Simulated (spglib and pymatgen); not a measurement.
```yaml
crystal:
  lattice:
    - [4.93656, 2.85013, 3.80155]
    - [-4.93656, 2.85013, 3.80155]
    - [0.00000, -5.70025, 3.80155]
  atoms:
    - { symbol: Sr, position: [0.61881, 0.25000, 0.88120] }
    - { symbol: Sr, position: [0.38119, 0.75000, 0.11880] }
    - { symbol: Sr, position: [0.88119, 0.61881, 0.25000] }
    - { symbol: Sr, position: [0.11880, 0.38119, 0.75000] }
    - { symbol: Sr, position: [0.25000, 0.88120, 0.61881] }
    - { symbol: Sr, position: [0.75000, 0.11880, 0.38119] }
    - { symbol: Ho, position: [0.75000, 0.75000, 0.75000] }
    - { symbol: Ho, position: [0.25000, 0.25000, 0.25000] }
    - { symbol: Rh, position: [0.50000, 0.50000, 0.50000] }
    - { symbol: Rh, position: [0.00000, 0.00000, 0.00000] }
    - { symbol: O, position: [0.79217, 0.45724, 0.59142] }
    - { symbol: O, position: [0.20783, 0.54276, 0.40858] }
    - { symbol: O, position: [0.59142, 0.79217, 0.45724] }
    - { symbol: O, position: [0.40858, 0.20783, 0.54276] }
    - { symbol: O, position: [0.45724, 0.59142, 0.79217] }
    - { symbol: O, position: [0.54276, 0.40858, 0.20783] }
    - { symbol: O, position: [0.90858, 0.04276, 0.70783] }
    - { symbol: O, position: [0.09142, 0.95724, 0.29217] }
    - { symbol: O, position: [0.04276, 0.70783, 0.90858] }
    - { symbol: O, position: [0.95724, 0.29217, 0.09142] }
    - { symbol: O, position: [0.70783, 0.90858, 0.04276] }
    - { symbol: O, position: [0.29217, 0.09142, 0.95724] }
```

Q: Give the reciprocal lattice vectors (with 2π) and the volume of the Brillouin zone.

A: rows in 1/Å:
```
 0.6364   0.3674   0.5509
-0.6364   0.3674   0.5509
 0.0000  -0.7348   0.5509
```

Zone volume 0.7729 Å⁻³.

Q: Reduce the Γ-centred 6×6×6 Monkhorst–Pack mesh by symmetry and time reversal: how many points are left?

A: 32 of 216.

Q: Which high-symmetry points and path would a band plot use?

A: One answer among several that fit: the path of Hinuma et al. (seekpath, lattice type hR2): Γ–L, L–T, T–P_0, P_2–Γ, Γ–F.

| point | k1 | k2 | k3 |
|---|---|---|---|
| Γ | 0.0000 | 0.0000 | 0.0000 |
| L | 0.5000 | 0.0000 | 0.0000 |
| T | 0.5000 | -0.5000 | 0.5000 |
| P_0 | 0.4632 | -0.5368 | 0.4632 |
| P_2 | 0.4632 | 0.4632 | 0.4632 |
| F | 0.5000 | -0.5000 | 0.0000 |

Coordinates from mp-18652 of the Materials Project (computed, not measured). Worked out with spglib and pymatgen to 0.01 Å.
